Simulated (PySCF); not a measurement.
Gas-phase reaction: InH3 + 2 InCl3 ⇌ 3 InCl + 3 HCl

Computed with PySCF and rigid-rotor harmonic-oscillator thermochemistry at 1 bar. † marks an energy on the PBE0/def2-TZVP geometry and frequencies; other levels use their own. MP2 and CCSD(T) freeze the core. All species are closed-shell singlets. In: scalar-relativistic def2 core potential, no spin-orbit coupling. InH3: computed as isolated molecules; such fragments, hydroxides, amides, oligomers or adducts are transient or little studied in the gas. MP2 isn't extrapolated to the basis-set limit. CCSD(T) isn't extrapolated to the basis-set limit.

| level | ΔH°(298 K), kJ |
|---|---|
| BLYP/def2-TZVP† | -81 |
| CCSD(T)/def2-SVP† | ? |
| MP2/def2-SVP† | ? |
| MP2/def2-TZVPP† | 30 |
| PBE/def2-TZVP† | ? |
| PBE0/def2-SVP† | ? |
| PBE0/def2-TZVP | 42 |
| LDA/def2-TZVP† | 83 |
| ωB97M-V/def2-TZVP† | 73 |
| ωB97X-V/def2-TZVP† | 97 |

Fill in the missing entries.


- CCSD(T)/def2-SVP†, ΔH°(298 K), kJ: 69
- MP2/def2-SVP†, ΔH°(298 K), kJ: 116
- PBE/def2-TZVP†, ΔH°(298 K), kJ: -1
- PBE0/def2-SVP†, ΔH°(298 K), kJ: 42
